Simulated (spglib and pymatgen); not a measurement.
A powder of Tm3Al is hexagonal.

Simulated powder pattern, Fe Kα, λ = 1.93735 Å (kinematic, ideal powder, no thermal factors, no anomalous dispersion; the 18 strongest lines at most, above 1 %, up to 2θ = 90°):

```
2θ (°)  I/Imax (%)
------  ----------
19.28          3.7
28.86           27
33.72          9.6
39.13           24
43.32           25
44.96          100
52.59          4.5
55.99          5.1
57.36          4.3
59.79           15
70.43          3.9
70.68          2.6
70.91           18
78.30          3.5
80.64           20
84.10          3.0
86.87           23
88.02           16
```

Q: What lattice and cell parameters give these lines?

A: Centring P, a = 6.680 Å, b = 6.680 Å, c = 5.249 Å, α = 90.00°, β = 90.00°, γ = 120.00°. Lines: 19.28° (1 0 -1 0), 28.86° (1 0 -1 1), 33.72° (1 1 -2 0), 39.13° (2 0 -2 0), 43.32° (0002), 44.96° (2 0 -2 1), 52.59° (2 1 -3 0), 55.99° (1 1 -2 2), 57.36° (2 1 -3 1), 59.79° (2 0 -2 2), 70.43° (2 1 -3 2), 70.68° (1 0 -1 3), 70.91° (2 2 -4 0), 78.30° (3 1 -4 1), 80.64° (2 0 -2 3), 84.10° (4 0 -4 0), 86.87° (2 2 -4 2), 88.02° (4 0 -4 1). The structure behind the pattern has space group P6₃/mmc (No. 194); the lines alone need not fix it.

The structure is the DFT-relaxed one (GGA, GGA+U or r2SCAN) of Materials Project entry mp-1187635. Analysis: spglib and pymatgen, 0.01 Å.
